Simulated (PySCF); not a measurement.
Gas-phase reaction: TeO₂ + H₂ → H₂Te + O₂

Energies from PySCF (xtb for GFN2), thermal terms from the rigid-rotor harmonic-oscillator model, ideal gas at 1 bar. † marks an energy on the PBE0/def2-TZVP geometry and frequencies; other levels use their own. CCSD(T) freezes the core. Open shells (unrestricted): O₂ (multiplicity 3); the rest are closed-shell singlets. GFN2 has no spin-polarisation term. B3LYP is the form with VWN-RPA correlation. Te: scalar-relativistic def2 core potential, no spin-orbit coupling. CCSD(T) isn't extrapolated to the basis-set limit; its ΔH°(298 K) is -0.1 kJ in def2-SVP and 124.3 kJ in def2-TZVPP. The harmonic model lacks anharmonicity and excited electronic states, which grow with temperature; levels with a mode under 35 cm⁻¹ are left out. Warning, large T1 diagnostic: TeO₂ (CCSD(T)/def2-TZVPP†).

ΔH° and ΔS° at 298 K: B3LYP/def2-TZVP† 104 kJ, 31 J/K; BLYP/def2-TZVP† 150 kJ, 31 J/K; CCSD(T)/def2-TZVPP† 124 kJ, 31 J/K; GFN2-xTB 373 kJ, 29 J/K.

With the heat capacities included, give log10 K (1 bar) at 600, 800, 1400, 1600, 2000 K from B3LYP/def2-TZVP†, BLYP/def2-TZVP†, CCSD(T)/def2-TZVPP†, GFN2-xTB.


```json
[
 {"T (K)": "600", "B3LYP/def2-TZVP†": "-7.5", "BLYP/def2-TZVP†": "-11.6", "CCSD(T)/def2-TZVPP†": "-9.3", "GFN2-xTB": "-31.1"},
 {"T (K)": "800", "B3LYP/def2-TZVP†": "-5.4", "BLYP/def2-TZVP†": "-8.4", "CCSD(T)/def2-TZVPP†": "-6.7", "GFN2-xTB": "-23.1"},
 {"T (K)": "1400", "B3LYP/def2-TZVP†": "-2.6", "BLYP/def2-TZVP†": "-4.3", "CCSD(T)/def2-TZVPP†": "-3.4", "GFN2-xTB": "-12.8"},
 {"T (K)": "1600", "B3LYP/def2-TZVP†": "-2.1", "BLYP/def2-TZVP†": "-3.7", "CCSD(T)/def2-TZVPP†": "-2.8", "GFN2-xTB": "-11.0"},
 {"T (K)": "2000", "B3LYP/def2-TZVP†": "-1.5", "BLYP/def2-TZVP†": "-2.7", "CCSD(T)/def2-TZVPP†": "-2.0", "GFN2-xTB": "-8.6"}
]
```
